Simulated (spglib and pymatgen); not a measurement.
**Gd: one structure**

An unreduced description of a crystal follows.

```yaml
crystal:
  lattice:
    - [-4.05212, -3.74186, -17.05957]
    - [-4.99749, -1.75866, -7.45821]
    - [-0.13583, 3.56911, -0.75059]
  atoms:
    - { symbol: Gd, position: [0.63678, 0.67849, 0.75210] }
    - { symbol: Gd, position: [0.69095, 0.23266, 0.25210] }
    - { symbol: Gd, position: [0.19095, 0.23266, 0.75210] }
    - { symbol: Gd, position: [0.13678, 0.67849, 0.25210] }
    - { symbol: Gd, position: [0.91387, 0.45557, 0.25210] }
    - { symbol: Gd, position: [0.41387, 0.45557, 0.75210] }
```

Find the space group, the conventional cell and the occupied Wyckoff positions.

Trigonal, point group -3m, Pearson symbol hR3; the primitive cell holds 3 atoms. Sites, in one of the equivalent choices of origin:

Space group R-3m, hexagonal axes (No. 166); a = b = 3.650 Å, c = 26.707 Å, α = β = 90.00°, γ = 120.00°

```json
[
 {"atom": "Gd", "site": "3a", "symmetry": "-3m", "x": "0.0000", "y": "0.0000", "z": "0.0000"},
 {"atom": "Gd", "site": "6c", "symmetry": "3m", "x": "0.0000", "y": "0.0000", "z": "0.2229"}
]
```

The structure is the DFT-relaxed one (GGA, GGA+U or r2SCAN) of Materials Project entry mp-570087. By spglib and pymatgen, symprec 0.01 Å.
